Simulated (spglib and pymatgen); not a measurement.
Space group P4/mmm (No. 123); a = b = 3.889 Å, c = 9.117 Å, α = β = γ = 90.00°

```
atom  site  symmetry       x       y       z
----  ----  --------  ------  ------  ------
Yb      1a     4/mmm  0.0000  0.0000  0.0000
Bi      2h       4mm  0.5000  0.5000  0.2764
Cl      1b     4/mmm  0.0000  0.0000  0.5000
O       4i      2mm.  0.0000  0.5000  0.1578
```

**Question.** Which reflections appear in the electron diffraction pattern down [100]?

**Answer.** one of each Friedel pair, out to 0.53 1/Å (kinematic intensities, thin crystal, no double diffraction; above 0.5 % of the strongest):

| hkl | g (1/Å) | d (Å) | I (%) |
|---|---|---|---|
| 001 | 0.110 | 9.117 | 8.0 |
| 002 | 0.219 | 4.558 | 12 |
| 010 | 0.257 | 3.889 | 7.7 |
| 011 | 0.280 | 3.577 | 7.9 |
| 0 1 -1 | 0.280 | 3.577 | 7.9 |
| 003 | 0.329 | 3.039 | 5.0 |
| 012 | 0.338 | 2.958 | 100 |
| 0 1 -2 | 0.338 | 2.958 | 100 |
| 013 | 0.418 | 2.394 | 2.0 |
| 0 1 -3 | 0.418 | 2.394 | 2.0 |
| 004 | 0.439 | 2.279 | 37 |
| 014 | 0.509 | 1.966 | 0.7 |
| 0 1 -4 | 0.509 | 1.966 | 0.7 |
| 020 | 0.514 | 1.944 | 87 |
| 021 | 0.526 | 1.902 | 1.6 |
| 0 2 -1 | 0.526 | 1.902 | 1.6 |

Coordinates from mp-561808 of the Materials Project (computed, not measured). Analysis: spglib and pymatgen, 0.01 Å.
